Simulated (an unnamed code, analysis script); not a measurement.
# Fixed-spin-moment curve of TaRu

Is TaRu magnetic, nearly magnetic or plainly paramagnetic? E(M) and M(B) tell.

Method: PBE, PAW set soft_2, in the unnamed code.

## 1. The structure

It takes space group Pm-3m (No. 221, cubic). The conventional cell has a = 3.187 Å, b = 3.187 Å, c = 3.187 Å, α = 90.00°, β = 90.00°, γ = 90.00°. Nearest to Ta lie 8 Ru at 2.76 Å. Nearest to Ru lie 8 Ta at 2.76 Å. Farther neighbours are not listed.

Coordinates:

```cif
data_structure
_symmetry_space_group_name_H-M 'P 1'
_symmetry_Int_Tables_number 1
_cell_length_a 3.1870
_cell_length_b 3.1870
_cell_length_c 3.1870
_cell_angle_alpha 90.000
_cell_angle_beta 90.000
_cell_angle_gamma 90.000
_cell_volume 32.37
loop_
_atom_site_label
_atom_site_type_symbol
_atom_site_fract_x
_atom_site_fract_y
_atom_site_fract_z
_atom_site_occupancy
Ta1 Ta 0.50000 0.50000 0.50000 1
Ru2 Ru 0.00000 0.00000 0.00000 1
```

## 2. Starting state

A collinear run comes first: it shows whether moments survive, and how large they are.

Input file input.yaml:

```yaml
crystal:
  lattice:
    - [3.187, 0.0, 0.0]
    - [0.0, 3.187, 0.0]
    - [0.0, 0.0, 3.187]
  atoms:
    - { symbol: Ta, position: [0.5, 0.5, 0.5] }
    - { symbol: Ru, position: [0.0, 0.0, 0.0], spin: 1.5 }
magnetization:
  spin_polarized: true
kpoints:
  mp_grid: { grid: [10, 10, 10] }
hamiltonian:
  xc: pbe
scf:
  occupations: { method: fermi_dirac, width: 0.2 }
  max_iter: 120
  convergence: { dr2_threshold: 1.0e-08 }
```

Run with:

```sh
dft run input.yaml --threads 1 --pin off --max-ram 2048MiB --backend cpu --events-out ev --progress --plain --runs-dir out
```

Numbers of over 12 decimals in the logs are rounded to 6 here.

The log of the run:

```text
band count auto-derived: 21 (N_el = 29.0; filled up to band 15; 20 by the electrons, moments and atoms)
Engine: dft, x86_64-unknown-linux-gnu
Pseudopotentials: kind: paw
Pseudopotential: Ta, paw, valence charge 13, recommended cutoff 420 eV (normal), Ta.paw
Pseudopotential: Ru, paw, valence charge 16, recommended cutoff 420 eV (normal), Ru.paw
Functional definition: PBE
  parameter kappa = 0.804
  parameter beta = 0.066725
  exchange = pbe_x(kappa = kappa, mu = beta*pi^2/3)
  correlation = pbe_c(beta = beta)
Crystal: 2 atoms, lattice volume = 32.370 Å³
Basis set: ecut = 420 eV, 619 PW (Γ)
Bands: 21, of which v1, the nominal top of the filled ones, is band 15 counted from 1 (14 counted from 0)
Symmetry: 48 space group operations
Space group: Pm-3m (ITA 221), of the structure as read, at distance tolerance 3.2e-5 Å
Magnetic group: BNS 221.92 (UNI 1594), of the structure as read, at distance tolerance 3.2e-5 Å
k-points: 56 of 1000
Non-local potential: Ta, projectors of the file, l = 0: 3, l = 1: 2, l = 2: 2, l = 3: 1
Non-local potential: Ru, projectors of the file, l = 0: 3, l = 1: 2, l = 2: 2, l = 3: 1
PAW form: soft (Blöchl's): semilocal exchange-correlation on the pseudo side does not see the compensation charge
PAW one-centre angular grid: Ta, 590 points (default); XC on 64 Gauss nodes
PAW one-centre angular grid: Ru, 590 points (default); XC on 64 Gauss nodes
Initial density: superposition of atomic densities (chi_scale 0.1, normalization cell)
Starting moments: Σ|m| = 1.5 μB on 1 of 2 sites
Initial wavefunctions: pseudopotential atomic-orbital guess
Functional: x = pbe(κ = 0.804, μ = 0.219515), c = pbe(β = 0.066725)
SCF iter   1: F=—  HF=-15813.063276 eV  |F-HF|=—  |Δ(HF+E_count)|=         —  Δρ=8.56e-2 (↑8.56e-2 ↓3.44e-2)  dr2=3.31e0  dr2_m=5.47e-1  M=0.229 μB ∫|m|=0.236 μB  β_m=0.30  ethr=3.10e-3  ⟨swp⟩=5.0  Hψ=10003  notcnv=0
Mixer restart at iter 1: flushing history
preconditioner: auto → none  [metal: Δε(μ)=0.011 eV  Ē_g=7.571 eV  σ=0.200 eV  W_gap=0.01  n_scr=6 (ndim 8)  ℏωp=23.5 eV  f_vac=0.000  D(μ)=2.12/eV (n_scr^D=26)  sad-step TF]
SCF iter   2: F=—  HF=-15812.102835 eV  |F-HF|=—  |Δ(HF+E_count)|=   9.60e-1  Δρ=5.50e-2 (↑5.50e-2 ↓2.64e-2)  dr2=1.14e0  dr2_m=2.77e-1  M=0.205 μB ∫|m|=0.213 μB  β_m=0.54  ethr=3.10e-3  ⟨swp⟩=2.3  Hψ=4318  notcnv=0
SCF iter   3: F=—  HF=-15811.669405 eV  |F-HF|=—  |Δ(HF+E_count)|=   4.33e-1  Δρ=1.59e-2 (↑1.59e-2 ↓6.14e-3)  dr2=1.34e-1  dr2_m=2.23e-2  M=0.098 μB ∫|m|=0.109 μB  β_m=0.50  ethr=3.10e-3  ⟨swp⟩=2.5  Hψ=4044  notcnv=0
SCF iter   4: F=—  HF=-15811.644118 eV  |F-HF|=—  |Δ(HF+E_count)|=   2.53e-2  Δρ=6.87e-3 (↑2.99e-3 ↓6.87e-3)  dr2=1.98e-2  dr2_m=4.31e-3  M=0.059 μB ∫|m|=0.069 μB  β_m=0.62  ethr=4.60e-4  ⟨swp⟩=1.7  Hψ=3411  notcnv=0
SCF iter   5: F=—  HF=-15811.655435 eV  |F-HF|=—  |Δ(HF+E_count)|=   1.13e-2  Δρ=1.62e-3 (↑1.11e-3 ↓1.62e-3)  dr2=1.83e-4  dr2_m=5.38e-4  M=0.026 μB ∫|m|=0.032 μB  β_m=0.76  ethr=6.82e-5  ⟨swp⟩=2.2  Hψ=3914  notcnv=0
SCF iter   6: F=—  HF=-15811.656350 eV  |F-HF|=—  |Δ(HF+E_count)|=   9.15e-4  Δρ=9.05e-4 (↑3.87e-4 ↓9.05e-4)  dr2=1.75e-4  dr2_m=1.18e-4  M=0.011 μB ∫|m|=0.014 μB  β_m=0.88  ethr=6.32e-7  ⟨swp⟩=2.0  Hψ=4195  notcnv=0
SCF iter   7: F=—  HF=-15811.656426 eV  |F-HF|=—  |Δ(HF+E_count)|=   7.55e-5  Δρ=3.57e-4 (↑3.57e-4 ↓3.16e-4)  dr2=2.36e-4  dr2_m=2.12e-7  M=0.000 μB ∫|m|=0.001 μB  β_m=0.80  ethr=6.05e-7  ⟨swp⟩=2.0  Hψ=4039  notcnv=0
SCF iter   8: F=—  HF=-15811.656413 eV  |F-HF|=—  |Δ(HF+E_count)|=   1.31e-5  Δρ=1.64e-4 (↑1.64e-4 ↓1.32e-4)  dr2=4.62e-5  dr2_m=1.01e-7  M=0.000 μB ∫|m|=0.001 μB  β_m=0.90  ethr=6.05e-7  ⟨swp⟩=1.4  Hψ=2450  notcnv=0
SCF iter   9: F=—  HF=-15811.656409 eV  |F-HF|=—  |Δ(HF+E_count)|=   3.63e-6  Δρ=3.76e-5 (↑3.76e-5 ↓2.68e-5)  dr2=2.27e-6  dr2_m=1.16e-8  M=0.000 μB ∫|m|=0.000 μB  β_m=0.92  ethr=1.59e-7  ⟨swp⟩=1.8  Hψ=2667  notcnv=0
SCF iter  10: F=—  HF=-15811.656409 eV  |F-HF|=—  |Δ(HF+E_count)|=   5.87e-8  Δρ=5.64e-6 (↑5.64e-6 ↓4.03e-6)  dr2=5.31e-8  dr2_m=2.79e-10  M=0.000 μB ∫|m|=0.000 μB  β_m=0.96  ethr=7.81e-9  ⟨swp⟩=2.2  Hψ=2995  notcnv=0
SCF iter  11: F=—  HF=-15811.656409 eV  |F-HF|=—  |Δ(HF+E_count)|=  8.53e-10  Δρ=2.69e-7 (↑2.06e-7 ↓2.69e-7)  dr2=9.85e-11  dr2_m=5.44e-12  M=0.000 μB ∫|m|=0.000 μB  β_m=0.80  ethr=1.83e-10  ⟨swp⟩=2.1  Hψ=3197  notcnv=0
SCF iter  12: F=-15811.656409 eV  HF=-15811.656409 eV  |F-HF|=1.27e-11  |Δ(HF+E_count)|=  9.46e-11  Δρ=8.86e-8 (↑8.46e-8 ↓8.86e-8)  dr2=1.05e-11  dr2_m=4.82e-13  M=0.000 μB ∫|m|=0.000 μB  ethr=1.00e-12  ⟨swp⟩=1.1  Hψ=6827  notcnv=0
SCF 1 converged in 12 iterations: F = -15811.656409 eV  dr2 = 1.05e-11
  greatest PAW one-centre occupation: 0.999 electrons in one spin orbital (limit 2), on the Ta atom at site 0 (counted from 0), in its partial waves of l = 0
WARN: the starting moments were not kept: the SCF closed with an absolute magnetisation of 1.8e-6 μB, where they sum to 1.5 μB in size (1 site). That is at most 0.1 of that sum. Measured as dr2_m measures the in/out step, that magnetisation stands 1.4e-12 eV from none, at or under the dr2_threshold of 1.0e-8 eV: it is no larger than a step whose dr2_m would equal this threshold. The system may hold no moment; this SC [...]
SCF converged after 12 iterations
Magnetization: 0.0000 μB (14.5000 up, 14.5000 down)
Absolute magnetization: 0.0000 μB (∫|ρ↑−ρ↓|, with the PAW one-centre terms)
Spin contamination: 0.0000 ħ² per cell (⟨S²⟩ above its minimum at these occupations)
Per-site moments (μB) at R_I (Å): [(2.653871681094549e-7, 1.138509), (1.307584222014136e-6, 1.138509)]
Free energy (F): -15811.656409 eV
Harris-Foulkes:  -15811.656409 eV  (|F-HF|=1.27e-11)
Internal energy: -15811.355063 eV  (E = F + TS)
E sigma→0 (E₀):  -15811.505736 eV
Entropy (-TS):   -0.301346 eV (-150.673 meV/atom)
Fermi energy:    21.021618 eV
--- Per-component energies (eV) ---
  E_band       = -186.880370
  E_kinetic    = 879.184037
  E_local      = -1962.160059  (includes V_loc(G=0)·N_el)
  E_nonlocal   = 357.359452
  E_hartree    = 658.139007
  E_xc         = -408.761505
  E_vxc        = -442.899025  (∫ρ·V_xc dr)
  E_paw        = -11857.294783  (= ΣΔE_a)
  E_vpaw       = -334.642664  (= ΣTr[D̂ρ^β])
  E_aug_tail   = -0.000057  (compensation charges beyond the density's cutoff)
  E_ewald      = -3477.821154
  E_smearing   = -0.301346  (= −TS)
  E_closure    = 0.000000  (closes the sum)
  Σ components = -15811.656409   (vs F -15811.656409, Δ=0.00e0)
```

Run time: 4.9 s. Hardware: 1 thread of Intel Xeon Platinum 8375C at 2.90GHz (Ice Lake), shared host; peak memory 0.4 GiB.

The spin moment in the atom's sphere vanishes on all atoms.

Tables count atoms from 1; parts of the log count from 0.

The run ends non-magnetic, with a net moment of 0 μB a cell. The run left the order that was typed.

## 3. The non-magnetic reference

The state without spin is the zero of E(M).

input.yaml, the sections that differ from step 2:

```yaml
crystal:
  lattice:
    - [3.187, 0.0, 0.0]
    - [0.0, 3.187, 0.0]
    - [0.0, 0.0, 3.187]
  atoms:
    - { symbol: Ta, position: [0.5, 0.5, 0.5] }
    - { symbol: Ru, position: [0.0, 0.0, 0.0] }
basis:
  ecutwfc: 420.0
output:
  eigenvalues: true
# kpoints, hamiltonian, scf: as in step 2
# magnetization: removed
```

The log of the run:

```text
[...]
Crystal: 2 atoms, lattice volume = 32.370 Å³
Basis set: ecut = 420 eV, 619 PW (Γ)
Bands: 20, of which v1, the nominal top of the filled ones, is band 15 counted from 1 (14 counted from 0)
Symmetry: 48 space group operations
[...]
k-points: 56 of 1000
[...]
SCF iter   1: F=—  HF=-15811.655092 eV  |F-HF|=—  |Δ(HF+E_count)|=         —  Δρ=1.91e-3  dr2=3.46e-4  ethr=1.77e-3  ⟨swp⟩=4.9  Hψ=4627  notcnv=0
[...]
SCF iter   6: F=-15811.656409 eV  HF=-15811.656409 eV  |F-HF|=2.17e-9  |Δ(HF+E_count)|=   2.39e-9  Δρ=1.10e-5  dr2=8.74e-9  ethr=3.45e-11  ⟨swp⟩=1.9  Hψ=3232  notcnv=0
SCF 1 converged in 6 iterations: F = -15811.656409 eV  dr2 = 8.74e-9
[...]
SCF converged after 6 iterations
Free energy (F): -15811.656409 eV
[...]
Internal energy: -15811.355063 eV  (E = F + TS)
E sigma→0 (E₀):  -15811.505736 eV
Entropy (-TS):   -0.301346 eV (-150.673 meV/atom)
Fermi energy:    21.021613 eV
[...]
--- Band table (eV; the first three rows and the last of 56) ---
  k-point 0: bands = [... 11 lower, 18.7563, 18.7563, 18.7563, 22.0884, 22.0884, 25.0940, 25.0940, 25.0940, ... 1 higher]
  k-point 1: bands = [... 11 lower, 18.7369, 18.7369, 18.8277, 21.8386, 22.1755, 24.4052, 24.4052, 24.9449, ... 1 higher]
  k-point 2: bands = [... 11 lower, 18.7000, 18.7000, 19.0291, 21.1675, 22.3774, 23.1970, 23.1970, 24.5457, ... 1 higher]
  k-point 55: bands = [... 11 lower, 18.1845, 18.1845, 18.1845, 20.8139, 20.8139, 25.3122, 25.3122, 28.0358, ... 1 higher]
```

It took 1.6 s on 1 thread; peak memory 0.37 GiB.

## 4. Total moment fixed at 0.227 μB

Two Fermi levels, one a spin, hold the total moment exactly, which reaches states that a free run would leave.

input.yaml, the sections that differ from step 3:

```yaml
crystal:
  lattice:
    - [3.187, 0.0, 0.0]
    - [0.0, 3.187, 0.0]
    - [0.0, 0.0, 3.187]
  atoms:
    - { symbol: Ta, position: [0.5, 0.5, 0.5] }
    - { symbol: Ru, position: [0.0, 0.0, 0.0], spin: 0.227 }
magnetization:
  spin_polarized: true
  initial_magnetization: 0.227
  spin_locking: { lock_magnetization: hard }
# kpoints, hamiltonian, scf, basis: as in step 3
# output: removed
```

The log of the run:

```text
[...]
Crystal: 2 atoms, lattice volume = 32.370 Å³
Basis set: ecut = 420 eV, 619 PW (Γ)
Bands: 20, of which v1, the nominal top of the filled ones, is band 15 counted from 1 (14 counted from 0)
Symmetry: 48 space group operations
[...]
k-points: 56 of 1000
[...]
Starting moments: Σ|m| = 0.227 μB on 1 of 2 sites
[...]
SCF iter   1: F=—  HF=-15812.924006 eV  |F-HF|=—  |Δ(HF+E_count)|=         —  Δρ=4.96e-2 (↑4.96e-2 ↓4.90e-2)  dr2=3.31e0  dr2_m=2.90e-3  M=0.227 μB ∫|m|=0.227 μB  β_m=0.30  ethr=3.10e-3  ⟨swp⟩=5.0  Hψ=9223  notcnv=0
[...]
SCF iter  11: F=-15811.651349 eV  HF=-15811.651349 eV  |F-HF|=1.73e-9  |Δ(HF+E_count)|=  3.87e-10  Δρ=9.48e-7 (↑9.48e-7 ↓8.51e-7)  dr2=1.92e-9  dr2_m=1.39e-12  M=0.227 μB ∫|m|=0.227 μB  ethr=2.47e-11  ⟨swp⟩=1.1  Hψ=5433  notcnv=0
SCF 1 converged in 11 iterations: F = -15811.651349 eV  dr2 = 1.92e-9
[...]
SCF converged after 11 iterations
Stability checked in part: among states of this total moment the steps that led to this state did not find it unstable. No probe was made; neither looks for a lower state of another moment (fixed_total_moment; see scf.lower_state_search)
Magnetization: 0.2270 μB (14.6135 up, 14.3865 down)
Absolute magnetization: 0.2273 μB (∫|ρ↑−ρ↓|, with the PAW one-centre terms)
[...]
Per-site moments (μB) at R_I (Å): [(0.053347, 1.138509), (0.145699, 1.138509)]
Free energy (F): -15811.651349 eV
[...]
Internal energy: -15811.355337 eV  (E = F + TS)
E sigma→0 (E₀):  -15811.503343 eV
Entropy (-TS):   -0.296012 eV (-148.006 meV/atom)
Fermi energy:    21.015242 (↑ 21.060673, ↓ 20.969810) eV
[...]
```

The job ended after 4.1 s (1 thread; peak memory 0.38 GiB).

The energy is 5.06 meV from the state without spin, and the largest site carries 0.146 μB.

## 5. Total moment fixed at 0.455 μB

input.yaml, the sections that differ from step 4:

```yaml
crystal:
  lattice:
    - [3.187, 0.0, 0.0]
    - [0.0, 3.187, 0.0]
    - [0.0, 0.0, 3.187]
  atoms:
    - { symbol: Ta, position: [0.5, 0.5, 0.5] }
    - { symbol: Ru, position: [0.0, 0.0, 0.0], spin: 0.455 }
magnetization:
  spin_polarized: true
  initial_magnetization: 0.455
  spin_locking: { lock_magnetization: hard }
# kpoints, hamiltonian, scf, basis: as in step 4
```

The log of the run:

```text
[...]
Crystal: 2 atoms, lattice volume = 32.370 Å³
Basis set: ecut = 420 eV, 619 PW (Γ)
Bands: 20, of which v1, the nominal top of the filled ones, is band 15 counted from 1 (14 counted from 0)
Symmetry: 48 space group operations
[...]
k-points: 56 of 1000
[...]
Starting moments: Σ|m| = 0.455 μB on 1 of 2 sites
[...]
Magnetization: 0.4550 μB (14.7275 up, 14.2725 down)
Absolute magnetization: 0.4554 μB (∫|ρ↑−ρ↓|, with the PAW one-centre terms)
[...]
Per-site moments (μB) at R_I (Å): [(0.110999, 1.138509), (0.284979, 1.138509)]
Free energy (F): -15811.634861 eV
[...]
Internal energy: -15811.354307 eV  (E = F + TS)
E sigma→0 (E₀):  -15811.494584 eV
Entropy (-TS):   -0.280555 eV (-140.277 meV/atom)
Fermi energy:    20.993083 (↑ 21.095234, ↓ 20.890932) eV
[...]
[key lines of the parts left out:]
SCF converged after 11 iterations
```

Elapsed: 4.1 s, on 1 thread; peak memory 0.39 GiB.

The energy is 21.5 meV from the state without spin, and the largest site carries 0.285 μB.

## 6. Total moment fixed at 1.591 μB

input.yaml, the sections that differ from step 5:

```yaml
crystal:
  lattice:
    - [3.187, 0.0, 0.0]
    - [0.0, 3.187, 0.0]
    - [0.0, 0.0, 3.187]
  atoms:
    - { symbol: Ta, position: [0.5, 0.5, 0.5] }
    - { symbol: Ru, position: [0.0, 0.0, 0.0], spin: 1.591 }
magnetization:
  spin_polarized: true
  initial_magnetization: 1.591
  spin_locking: { lock_magnetization: hard }
# kpoints, hamiltonian, scf, basis: as in step 5
```

The log of the run:

```text
[...]
Crystal: 2 atoms, lattice volume = 32.370 Å³
Basis set: ecut = 420 eV, 619 PW (Γ)
Bands: 21, of which v1, the nominal top of the filled ones, is band 15 counted from 1 (14 counted from 0)
Symmetry: 48 space group operations
[...]
k-points: 56 of 1000
[...]
Starting moments: Σ|m| = 1.591 μB on 1 of 2 sites
[...]
Magnetization: 1.5910 μB (15.2955 up, 13.7045 down)
Absolute magnetization: 1.5910 μB (∫|ρ↑−ρ↓|, with the PAW one-centre terms)
[...]
Per-site moments (μB) at R_I (Å): [(0.430434, 1.138509), (0.843781, 1.138509)]
Free energy (F): -15811.135009 eV
[...]
Internal energy: -15810.855328 eV  (E = F + TS)
E sigma→0 (E₀):  -15810.995168 eV
Entropy (-TS):   -0.279681 eV (-139.841 meV/atom)
Fermi energy:    20.512778 (↑ 21.318306, ↓ 19.707250) eV
[...]
[key lines of the parts left out:]
SCF converged after 12 iterations
```

Run time: 4.8 s. Hardware: 1 thread; peak memory 0.39 GiB.

The energy is 521 meV from the state without spin, and the largest site carries 0.844 μB.

(Continued in part 2 of 2.)

[Logs and program files are shortened in this print: banners, set-up blocks, solver, clock and traceback lines can be left out without a mark of their own.]

[Logs are printed without paths, hosts, clocks, repeated set-up lines and the standing remarks that a program may print on its own settings, such as how far it seeks lower states.]

[Hosts, paths, dates, database ids (printed as entryN), source tags and the programs' standing remarks are cut or masked in the printed files.]
